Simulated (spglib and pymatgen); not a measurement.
```
CELL_PARAMETERS angstrom
      2.01940    -7.71368     0.00000
      2.01940     7.71368     0.00000
      0.00000     0.00000     4.66429
ATOMIC_POSITIONS crystal
  Sr 0.36832 0.63168 0.50000
  Sr 0.63168 0.36832 0.50000
  Ge 0.20159 0.79841 0.00000
  Ge 0.79841 0.20159 0.00000
  Pb 0.00000 0.00000 0.00000
```

### Question
Compute the reciprocal basis b1, b2, b3 (a_i·b_j = 2π δ_ij).

### Answer
rows in 1/Å:
```
 1.5557  -0.4073   0.0000
 1.5557   0.4073   0.0000
 0.0000   0.0000   1.3471
```

Zone volume 1.707 Å⁻³.

### Question
How many irreducible k-points remain of a Γ-centred 10×10×8 mesh, with time reversal?

### Answer
155 of 800.

The structure is the DFT-relaxed one (GGA, GGA+U or r2SCAN) of Materials Project entry mp-1068167. By spglib and pymatgen, symprec 0.01 Å.
